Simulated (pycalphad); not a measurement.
CALPHAD calculation (pycalphad, COST 507 light-alloy database (1999)), 1 atm. The data set is of 1999 and partly superseded. Diffusion is slow at the low end, where real alloys seldom reach equilibrium.

Molar enthalpy of Mg-4.29Zn-6.11Cu (at.%) in equilibrium (SER reference):

```json
[
 {"T (K)": "1050", "H (kJ/mol)": "28.17", "phases": "liquid"},
 {"T (K)": "1010", "H (kJ/mol)": "26.79", "phases": "liquid"},
 {"T (K)": "970", "H (kJ/mol)": "25.42", "phases": "liquid"},
 {"T (K)": "930", "H (kJ/mol)": "24.03", "phases": "liquid"},
 {"T (K)": "890", "H (kJ/mol)": "22.66", "phases": "liquid"},
 {"T (K)": "870", "H (kJ/mol)": "21.99", "phases": "liquid"},
 {"T (K)": "850", "H (kJ/mol)": "21.32", "phases": "liquid"},
 {"T (K)": "810", "H (kJ/mol)": "18.29", "phases": "liquid + hcp"},
 {"T (K)": "770", "H (kJ/mol)": "15.49", "phases": "liquid + hcp"},
 {"T (K)": "730", "H (kJ/mol)": "13.40", "phases": "hcp + liquid"},
 {"T (K)": "710", "H (kJ/mol)": "8.67", "phases": "hcp + LAVES_C15 + CUMG2"},
 {"T (K)": "690", "H (kJ/mol)": "8.07", "phases": "hcp + LAVES_C15 + CUMG2"},
 {"T (K)": "650", "H (kJ/mol)": "6.89", "phases": "hcp + LAVES_C15 + CUMG2"},
 {"T (K)": "610", "H (kJ/mol)": "5.73", "phases": "hcp + LAVES_C15 + CUMG2"},
 {"T (K)": "570", "H (kJ/mol)": "4.59", "phases": "hcp + LAVES_C15 + CUMG2"},
 {"T (K)": "530", "H (kJ/mol)": "3.47", "phases": "hcp + LAVES_C15 + CUMG2"},
 {"T (K)": "490", "H (kJ/mol)": "2.37", "phases": "hcp + LAVES_C15 + CUMG2"},
 {"T (K)": "450", "H (kJ/mol)": "1.29", "phases": "hcp + LAVES_C15 + CUMG2"},
 {"T (K)": "410", "H (kJ/mol)": "0.22", "phases": "hcp + LAVES_C15 + CUMG2"},
 {"T (K)": "370", "H (kJ/mol)": "-0.82", "phases": "hcp + LAVES_C15 + CUMG2"}
]
```

Cooling from 850 K to 710 K, across the freezing range, releases 12.6 kJ/mol, or 444 J/g. The slope is 33 J/(mol K) in the liquid and 30 J/(mol K) just below the solidus, where it includes any heat of precipitation. Liquidus 835 K, solidus 713 K. Changes were sought between steps of 20 K, so a narrower field can be missed.

Database names, with the compositions (at.%) that they take in these runs: LAVES_C15: Zn 32-36 Mg 33 Cu 30-34; CUMG2: Mg 67 Cu 33.
